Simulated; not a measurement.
# A frame of glassy nearly rigid 91GeO2-6Al2O3-3Sc2O3 (mol %) from 2500 K (102 atoms): where an added charge goes, part 3 of 5

Does an extra electron or hole in a frame of glassy nearly rigid 91GeO2-6Al2O3-3Sc2O3 (mol %) from 2500 K (102 atoms) stay spread out, or do the atoms trap it?

Kohn-Sham DFT, r2SCAN, PAW (set soft_1), plane waves.

The cell: 29 Ge, 4 Al, 2 Sc and 67 O. The network of bonds at the start is that of the classical potential that made the cell. The Brillouin zone is sampled at Γ only, in a cell whose shortest periodic width is 12 Å.

So far. Step 3 (Relaxation): The relaxation converged after 14 steps, 37.6 eV below its start, with a largest force component of 0.045 eV/Å. Step 5 (An extra electron, atoms held): An extra electron, atoms held: the energy stands 5.76 eV above that of the reference, with a moment of 0.92 μB.

**6. An extra electron, atoms relaxed**

The atoms now respond to the charge; the energy gained comes from screening by the atoms, from trapping if the charge localises, and from any strain left in the reference.

Input file input.yaml:

```yaml
crystal:
  lattice:
    - [11.5695, 0.0, 0.0]
    - [0.0, 11.5695, 0.0]
    - [0.0, 0.0, 11.5695]
  atoms:
    [... the 102 atom lines of step 4 ...]
total_charge: -1
kpoints:
  mp_grid: { grid: [1, 1, 1] }
hamiltonian:
  xc: r2scan
  pseudopotentials: { kind: paw, paw: { folder: soft_1 } }
scf:
  occupations: { method: fermi_dirac, width: 0.01 }
  lower_state_search: "off"
output:
  forces: true
magnetization:
  spin_polarized: true
  initial_magnetization: 1
relax:
  f_tol: 0.05
  max_steps: 90
```

Launch:

```console
> dft run input.yaml --threads 4 --pin off --max-ram 15872MiB --backend cpu --events-out ev --progress --plain --runs-dir out
```

Numbers of over 12 decimals in the logs are rounded to 6 here.

Log:

```text
[...]
Crystal: 102 atoms, lattice volume = 1548.616 Å³
Basis set: ecut = 500 eV, 39127 PW (Γ), exchange–correlation on 360×360×360 points (64 copies of the dense FFT grid, shifted against one another)
Bands: 524, of which v1, the nominal top of the filled ones, is band 422 counted from 1 (421 counted from 0)
Symmetry: 1 space group operations
[...]
k-points: 1
[...]
Starting moments: Σ|m| = 1 μB on 102 of 102 sites
[...]
SCF iter   1: F=-169293.559110 eV  HF=-169357.477669 eV  |F-HF|=6.39e1  |Δ(HF+E_count)|=         —  Δρ=4.85e-2 (↑4.85e-2 ↓4.84e-2)  dr2=1.13e2  dr2_τ=2.78e0  dr2_m=2.98e-1  M=1.000 μB ∫|m|=1.094 μB  β_m=1.00  ethr=3.10e-3  ⟨swp⟩=6.0  Hψ=4120  notcnv=0  defer=103
[...]
SCF iter  15: F=-169334.967381 eV  HF=-169334.967357 eV  |F-HF|=2.39e-5  |Δ(HF+E_count)|=   5.70e-6  Δρ=8.53e-6 (↑5.80e-6 ↓8.53e-6)  dr2=3.79e-6  dr2_τ=2.67e-8  dr2_m=4.19e-7  M=0.925 μB ∫|m|=1.103 μB  ethr=2.28e-10  ⟨swp⟩=4.0  Hψ=2760  notcnv=0
SCF 1 converged in 15 iterations: F = -169334.967381 eV  dr2 = 3.79e-6
[...]
relax step   1: F+E_penalty+E_count = -169334.96738086 eV  Δ(F+E_penalty+E_count) = +0.000e0 eV  max|allowed force component| = 2.207e-1 eV/Å  Δτ_max = 0.0000 Å  (15 SCF iters, dr2 threshold 6.25e-5 eV, accepted)
[...]
relax step   2: F+E_penalty+E_count = -169334.98795508 eV  Δ(F+E_penalty+E_count) = -2.057e-2 eV  max|allowed force component| = 1.247e-1 eV/Å  Δτ_max = 0.0178 Å  (7 SCF iters, dr2 threshold 3.04e-6 eV, accepted)
[...]
relax step   3: F+E_penalty+E_count = -169334.99646787 eV  Δ(F+E_penalty+E_count) = -8.513e-3 eV  max|allowed force component| = 3.866e-2 eV/Å  Δτ_max = 0.0146 Å  (10 SCF iters, accepted)
[...]
SCF iter   2: F=-169334.996468 eV  HF=-169334.996468 eV  |F-HF|=1.19e-8  |Δ(HF+E_count)|=   2.94e-9  Δρ=4.49e-7 (↑4.43e-7 ↓4.49e-7)  dr2=1.22e-8  dr2_τ=7.80e-11  dr2_m=4.72e-12  M=0.937 μB ∫|m|=1.116 μB  ethr=2.55e-12  ⟨swp⟩=2.0  Hψ=1895  notcnv=0
SCF 4 converged in 2 iterations: F = -169334.996468 eV  dr2 = 1.22e-8
SCF converged after 2 iterations
Stability not checked: this state was not tested for a lower state beside it, because the mixer in use, unlike msr1, does not test its closes by its own steps (another_mixer; see scf.mixing.algorithm and scf.lower_state_search)
Magnetization: 0.9374 μB (421.9687 up, 421.0313 down)
Absolute magnetization: 1.0476 μB (∫|ρ↑−ρ↓|, with the PAW one-centre terms)
[...]
Per-site moments (μB) at R_I (Å): [(0.00266601, 0.710849), (0.00688377, 0.722505), (0.00399309, 0.730361), (0.00220999, 0.714914), (0.0028447, 0.718806), [...]
Free energy (F): -169334.996468 eV
[...]
Internal energy: -169334.993685 eV  (E = F + TS)
E sigma→0 (E₀):  -169334.995076 eV
Entropy (-TS):   -0.002783 eV (-0.027 meV/atom)
Fermi energy:    5.734931 eV
[...]
--- Forces (eV/Å), atoms counted from 1 ---
  atom   1  Ge     0.00206221    -0.00207533    -0.00753138
  atom   2  Ge    -0.00014255    -0.02495556    -0.01220055
  atom   3  Ge    -0.01945094    -0.01389876     0.03273871
  atom   4  Ge    -0.01767706    -0.00491691     0.00152997
  atom   5  Ge     0.00021960    -0.01952792    -0.01013816
  atom   6  Ge    -0.00483890    -0.00317560     0.00824908
  atom   7  Ge     0.01770347     0.02457214     0.00262065
  atom   8  Ge     0.00950717    -0.00279196     0.01874545
  atom   9  Ge     0.00778620    -0.02103485     0.00683575
  atom  10  Ge     0.01736810    -0.00131721     0.01266249
  atom  11  Ge    -0.00019362     0.00529662     0.01369009
  atom  12  Ge    -0.00327534     0.00005640     0.00530732
  atom  13  Ge     0.01609803     0.02142800    -0.01161611
  atom  14  Ge    -0.01428950    -0.01963444     0.02714661
[...]
atom 101  O     -0.00734108    -0.01140666    -0.00130451
  atom 102  O     -0.01164206    -0.00743642    -0.00507338
  max |Σ_I F_I| component: 3.46e-5 eV/Å
--- Relaxed structure (3 steps of the walk, 3 accepted, 0 SCFs on fresh bases) ---
  F+E_penalty+E_count = -169334.99646787 eV   max|allowed force component| = 3.866e-2 eV/Å
  atoms:
    - { symbol: Ge, position: [0.079437, 0.647690, 0.923671] }
    - { symbol: Ge, position: [0.896519, 0.510619, 0.101992] }
    - { symbol: Ge, position: [0.728282, 0.374160, 0.594934] }
    - { symbol: Ge, position: [0.519050, 0.234369, 0.032882] }
[...]
- { symbol: O, position: [0.577305, 0.928110, 0.838174] }
```

It took 10 min on 4 threads of Arm Neoverse V1, shared host; peak memory 7.1 GiB; 40 min of CPU time.

The relaxation converged after 3 steps, 0.0291 eV below its start, with a largest force component of 0.039 eV/Å.

An extra electron, atoms relaxed: the energy stands 5.73 eV above that of the reference, with a moment of 0.94 μB.

**7. An extra electron, levels at the relaxed geometry**

A single point at the new geometry gives levels and spin density.

input.yaml, the sections that differ from step 6:

```yaml
crystal:
  lattice:
    - [11.5695, 0.0, 0.0]
    - [0.0, 11.5695, 0.0]
    - [0.0, 0.0, 11.5695]
  atoms:
    - { symbol: Ge, position: [0.07944, 0.64769, 0.92367] }
    - { symbol: Ge, position: [0.89652, 0.51062, 0.10199] }
    - { symbol: Ge, position: [0.72828, 0.37416, 0.59493] }
    - { symbol: Ge, position: [0.51905, 0.23437, 0.03288] }
    - { symbol: Ge, position: [0.8084, 0.53896, 0.37776] }
    - { symbol: Ge, position: [0.6733, 0.09158, 0.20581] }
    [... 90 atom lines left out ...]
    - { symbol: O, position: [0.94905, 0.14289, 0.02186] }
    - { symbol: O, position: [0.70102, 0.74374, 0.00881] }
    - { symbol: O, position: [0.5278, 0.62535, 0.63858] }
    - { symbol: O, position: [0.4161, 0.53733, 0.28272] }
    - { symbol: O, position: [0.93965, 0.84873, 0.61952] }
    - { symbol: O, position: [0.5773, 0.92811, 0.83817] }
output:
  forces: true
  stress: true
  populations: intrinsic
  dos:
    method: { smearing: { sigma: 0.08 } }
    de: 0.1
    projected: { site_lists: { Al: [Al], Ge: [Ge], O: [O], Sc: [Sc] } }
  eigenvalues: true
  write_density: true
  write_potential: true
  volumetric_format: npy
# total_charge, kpoints, hamiltonian, scf, magnetization: as in step 6
# relax: removed
```

Log:

```text
[...]
Crystal: 102 atoms, lattice volume = 1548.616 Å³
Basis set: ecut = 500 eV, 39127 PW (Γ), exchange–correlation on 360×360×360 points (64 copies of the dense FFT grid, shifted against one another)
Bands: 524, of which v1, the nominal top of the filled ones, is band 422 counted from 1 (421 counted from 0)
Symmetry: 1 space group operations
[...]
k-points: 1
[...]
Starting moments: Σ|m| = 1 μB on 102 of 102 sites
[...]
SCF iter   1: F=-169293.700368 eV  HF=-169357.372247 eV  |F-HF|=6.37e1  |Δ(HF+E_count)|=         —  Δρ=4.84e-2 (↑4.84e-2 ↓4.83e-2)  dr2=1.13e2  dr2_τ=2.76e0  dr2_m=2.97e-1  M=1.000 μB ∫|m|=1.094 μB  β_m=1.00  ethr=3.10e-3  ⟨swp⟩=6.0  Hψ=4120  notcnv=0  defer=104
[...]
SCF iter   2: F=-169327.463167 eV  HF=-169337.985291 eV  |F-HF|=1.05e1  |Δ(HF+E_count)|=         —  Δρ=2.96e-2 (↑2.95e-2 ↓2.96e-2)  dr2=3.44e1  dr2_τ=2.74e-1  dr2_m=2.06e-1  M=0.434 μB ∫|m|=0.536 μB  β_m=0.30  ethr=3.10e-3  ⟨swp⟩=3.0  Hψ=2081  notcnv=0  defer=189
[...]
SCF iter  12: F=-169334.995509 eV  HF=-169334.994339 eV  |F-HF|=1.17e-3  |Δ(HF+E_count)|=   8.85e-4  Δρ=2.41e-4 (↑2.41e-4 ↓2.39e-4)  dr2=7.58e-7  dr2_τ=1.03e-5  dr2_m=8.14e-4  M=0.791 μB ∫|m|=0.906 μB  β_m=1.20  ethr=1.14e-10  ⟨swp⟩=4.0  Hψ=2723  notcnv=0  defer=188
[...]
SCF iter  14: F=-169334.996437 eV  HF=-169334.996429 eV  |F-HF|=7.23e-6  |Δ(HF+E_count)|=   2.65e-4  Δρ=2.77e-5 (↑2.77e-5 ↓2.18e-5)  dr2=5.69e-6  dr2_τ=3.12e-7  dr2_m=7.78e-6  M=0.938 μB ∫|m|=1.116 μB  β_m=1.20  ethr=8.99e-11  ⟨swp⟩=4.0  Hψ=3026  notcnv=0  defer=188  κ⁻¹=1.7e-1(r=2)
[...]
SCF iter  19: F=-169334.996463 eV  HF=-169334.996463 eV  |F-HF|=3.74e-7  |Δ(HF+E_count)|=   1.48e-6  Δρ=3.13e-7 (↑2.76e-7 ↓3.13e-7)  dr2=1.62e-9  dr2_τ=6.56e-11  dr2_m=4.62e-10  M=0.938 μB ∫|m|=1.116 μB  β_m=1.20  ethr=1.11e-12  ⟨swp⟩=9.0  Hψ=5866  notcnv=0  κ⁻¹=4.2e-6(r=7)
SCF iter  20: F=-169334.996463 eV  HF=-169334.996463 eV  |F-HF|=6.13e-8  |Δ(HF+E_count)|=   3.44e-7  Δρ=1.15e-7 (↑1.15e-7 ↓1.07e-7)  dr2=1.66e-10  dr2_τ=1.04e-11  dr2_m=1.01e-10  M=0.937 μB ∫|m|=1.116 μB  ethr=1.00e-12  ⟨swp⟩=9.0  Hψ=5678  notcnv=0
SCF 1 converged in 20 iterations: F = -169334.996463 eV  dr2 = 1.66e-10
[...]
SCF converged after 20 iterations
Magnetization: 0.9374 μB (421.9687 up, 421.0313 down)
Absolute magnetization: 1.0476 μB (∫|ρ↑−ρ↓|, with the PAW one-centre terms)
[...]
Per-site moments (μB) at R_I (Å): [(0.00266565, 0.710828), (0.00688712, 0.722522), (0.00399256, 0.730350), (0.00220986, 0.714922), (0.00284565, 0.718795), [...]
Free energy (F): -169334.996463 eV
[...]
Internal energy: -169334.993680 eV  (E = F + TS)
E sigma→0 (E₀):  -169334.995071 eV
Entropy (-TS):   -0.002784 eV (-0.027 meV/atom)
Fermi energy:    5.734972 eV
[...]
Σ components = -169334.996463   (vs F -169334.996463, Δ=0.00e0)
--- Forces (eV/Å), atoms counted from 1 ---
  atom   1  Ge     0.00025845    -0.00160581    -0.00863895
  atom   2  Ge     0.00034934    -0.02444386    -0.01176420
  atom   3  Ge    -0.01956664    -0.01503932     0.03436396
  atom   4  Ge    -0.01721201    -0.00537171     0.00139162
[...]
atom 102  O     -0.01033461    -0.00811343    -0.00527465
  max |Σ_I F_I| component: 3.40e-5 eV/Å
--- Stress (GPa, compression-positive) ---
       -4.287331      -0.526816      -1.126846
       -0.526812      -4.102823      -1.176651
       -1.126853      -1.176652      -2.823550
  P = ⅓ Tr σ = -3.7379 GPa (-37.379 kbar)
--- Band table (eV) ---
[...]
--- intrinsic populations: 102 sites ---
  site symbol       q [e]    m [muB]
     0     Ge     12.4302     0.0134
     1     Ge     12.4328     0.0280
     2     Ge     12.4951     0.0157
[...]
101      O      6.7908     0.0057
  spilling = 0.000000 (of n_electrons = 843.000000)
```

Elapsed: 7.2 min, on 4 threads; peak memory 7.1 GiB.

An extra electron, levels at the relaxed geometry: the energy stands 5.73 eV above that of the reference, with a moment of 0.94 μB.

The levels nearest the highest filled one (over half full), pooled over k-points and spins:

| level less the highest filled one (eV) | occupation |
| --- | --- |
| -2.97 | 1 |
| -2.73 | 1 |
| -2.73 | 1 |
| 0 | 0.969 |
| 0.0687 | 0.031 |
| 1.30 | 0 |
| 1.36 | 0 |
| 1.38 | 0 |

Spin density in the ab plane at fractional z = 0.365, with atoms of Ge and Al and Sc and O within 0.2 Å of it.

Values in units of 1e-3 e/Å³, 13 rows by 16 columns, each cell a mean:
```
 1.8  0.1  0.2  0.2  0.0  0.0  0.3  0.4  0.2  0.2  0.4  0.3  0.1  0.2  0.2  8.1
 0.1  0.1  0.1  0.1  0.3  2.4  0.1  0.3  0.0  0.4  1.7  0.7 -0.1  0.1  0.3  0.2
 0.0  0.1  0.1  0.1  0.0  0.2  0.2  0.2 -0.1  1.2  0.4  1.3  0.2  0.1  0.1  0.0
-0.1  0.3  0.2  0.1  0.2  0.2  0.3  0.2  0.3  1.4  1.1  0.4  0.2  0.3  0.1 -0.3
 1.0  0.5  0.4 -0.1  0.2  0.3  0.2  0.2  0.3  0.4  0.3  2.4  0.4  1.8  0.7  0.3
 0.4  0.1  1.7 -0.2  0.4  0.4  0.2  0.2  0.4  0.5  0.3  0.8  1.4  1.1  0.6  0.0
 0.1  0.1  0.0  0.2  0.3  0.3  0.2  0.1  0.2  0.6  0.9  1.2  1.1  0.9  0.4  0.0
 0.2  0.2  0.0  0.1  0.2  0.4  0.2  0.1  0.2  0.1  0.5 -0.1 -0.2  0.3  0.3  0.2
 0.4  0.5  0.4  0.5  0.1  0.1  0.1  0.0 -0.1  0.1  0.3  0.2  0.1  0.2  0.4  0.4
 0.7  2.0  4.2  0.3  0.5  0.0  0.1  0.2  0.1  0.1  0.1  0.2  0.2  0.4  0.5  0.4
 0.8  2.9  7.5  3.9  1.6  1.9  0.8 -1.6  0.2  0.1  0.1  0.1  0.2  0.5  0.6  1.1
 0.9  1.6  2.6  1.3  1.3  0.4  2.4  2.0  0.4  0.0  0.1  0.1  0.1  0.3  0.2  0.5
 0.2  0.5  0.5  0.3  0.1  0.3  1.0  1.1  0.1  0.0  0.2  0.2  0.2  0.2  0.0  0.2
```
Columns run along a (11.6 Å), rows up along b (11.6 Å). Atoms in or near the plane, at fractional coordinates: Ge at (0.81, 0.54), Ge at (0.46, 0.16), Al at (0.29, 0.50), Sc at (0.93, 0.13), O at (0.17, 0.59), O at (0.98, 0.96).

**8. Neutral at the geometry of the electron**

The neutral cell at the new geometry gives the energy of that geometry without the charge.

input.yaml, the sections that differ from step 7:

```yaml
crystal:
  lattice:
    - [11.5695, 0.0, 0.0]
    - [0.0, 11.5695, 0.0]
    - [0.0, 0.0, 11.5695]
  atoms:
    [... the 102 atom lines of step 7 ...]
scf:
  occupations: { method: fermi_dirac, width: 0.05 }
output:
  forces: true
  stress: true
  populations: intrinsic
  dos:
    method: { smearing: { sigma: 0.08 } }
    de: 0.1
    projected: { site_lists: { Al: [Al], Ge: [Ge], O: [O], Sc: [Sc] } }
  eigenvalues: true
# kpoints, hamiltonian: as in step 7
# total_charge: removed
# magnetization: removed
```

Log:

```text
[...]
Crystal: 102 atoms, lattice volume = 1548.616 Å³
Basis set: ecut = 500 eV, 39127 PW (Γ), exchange–correlation on 360×360×360 points (64 copies of the dense FFT grid, shifted against one another)
Bands: 523, of which v1, the nominal top of the filled ones, is band 421 counted from 1 (420 counted from 0)
Symmetry: 1 space group operations
[...]
k-points: 1
[...]
SCF iter   1: F=—  HF=-169365.217542 eV  |F-HF|=—  |Δ(HF+E_count)|=         —  Δρ=9.84e-2  dr2=1.10e2  dr2_τ=1.12e1  ethr=3.10e-3  ⟨swp⟩=6.0  Hψ=2063  notcnv=0  defer=47
[...]
SCF iter  13: F=-169340.696935 eV  HF=-169340.696935 eV  |F-HF|=2.61e-8  |Δ(HF+E_count)|=   1.30e-7  Δρ=1.18e-6  dr2=2.37e-8  dr2_τ=2.16e-9  ethr=1.19e-11  ⟨swp⟩=4.0  Hψ=2014  notcnv=0
SCF 1 converged in 13 iterations: F = -169340.696935 eV  dr2 = 2.37e-8
[...]
SCF converged after 13 iterations
Free energy (F): -169340.696935 eV
[...]
Internal energy: -169340.696935 eV  (E = F + TS)
E sigma→0 (E₀):  -169340.696935 eV
Fermi energy:    4.344394 eV
[...]
--- Forces (eV/Å), atoms counted from 1 ---
  atom   1  Ge     0.07076328    -0.00993812    -0.06768766
  atom   2  Ge    -0.04237509     0.09244814    -0.02026772
  atom   3  Ge    -0.10971474     0.05441267     0.03831915
  atom   4  Ge    -0.00707857     0.00073516     0.01541654
  atom   5  Ge     0.02880871     0.00016638     0.09340434
  atom   6  Ge    -0.08617889    -0.00845462     0.02195462
  atom   7  Ge     0.19059698     0.09125763     0.00298235
  atom   8  Ge    -0.08738325     0.00470809    -0.07413508
  atom   9  Ge     0.00094193    -0.12572710    -0.05883785
  atom  10  Ge     0.10325801    -0.06834136    -0.12488176
  atom  11  Ge     0.00463798    -0.08093078     0.05281893
  atom  12  Ge     0.11382047     0.07297215    -0.01864395
  atom  13  Ge     0.11600174     0.09099349    -0.04079913
  atom  14  Ge    -0.06083407    -0.04922759    -0.06083440
[...]
atom 101  O      0.00641561     0.02820832    -0.04578296
  atom 102  O      0.02949619     0.00852021    -0.03226190
  max |Σ_I F_I| component: 6.04e-5 eV/Å
--- Stress (GPa, compression-positive) ---
       -4.940396      -0.537960      -1.179107
       -0.537951      -4.862122      -1.262566
       -1.179116      -1.262567      -3.539676
  P = ⅓ Tr σ = -4.4474 GPa (-44.474 kbar)
--- Band table (eV) ---
[...]
--- intrinsic populations: 102 sites ---
  site symbol       q [e]
     0     Ge     12.4136
     1     Ge     12.4040
     2     Ge     12.4785
[...]
101      O      6.7852
  spilling = 0.000000 (of n_electrons = 842.000000)
```

The job ended after 1.8 min (4 threads; peak memory 4.9 GiB; 7.1 min of CPU time).

Neutral at the geometry of the electron: the energy stands 0.0295 eV above that of the reference.

(Continued in part 4 of 5.)

[Logs are printed without paths, hosts, clocks, repeated set-up lines and the standing remarks that a program may print on its own settings, such as how far it seeks lower states.]

[Hosts, paths, dates, database ids (printed as entryN), source tags and the programs' standing remarks are cut or masked in the printed files.]
